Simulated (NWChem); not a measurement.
# C$_{2}$H$_{5}$N$_{3}$Si; SMILES N#C/C=N/[SiH2]N

```xyz
11

N     -0.3851     3.5810     0.1132
C     -0.0623     2.4793    -0.0686
C      0.3656     1.1151    -0.3327
N     -0.0310     0.1482     0.3876
Si     0.4591    -1.5338     0.0935
N     -0.8626    -2.6091    -0.1397
H      1.0446     1.0267    -1.1967
H      1.3066    -1.5933    -1.1321
H      1.1965    -1.9281     1.3151
H     -1.3359    -2.6439    -1.0345
H     -1.5084    -2.7945     0.6188
```
Atoms are numbered in this order, from 1.

Results from NWChem. Coordinates come from a B3LYP/6-31G* (spherical d) optimisation. B3LYP is NWChem's, with the RPA form of VWN correlation.

Q: Order these by “orbital gap (eV)”, lowest first: CAM-B3LYP/def2-TZVP; LDA (Slater exchange, VWN5)/def2-TZVP; B3LYP/def2-TZVP; TPSSh/def2-TZVP.

A: LDA (Slater exchange, VWN5)/def2-TZVP (2.94), TPSSh/def2-TZVP (4.26), B3LYP/def2-TZVP (5.05), CAM-B3LYP/def2-TZVP (8.11)
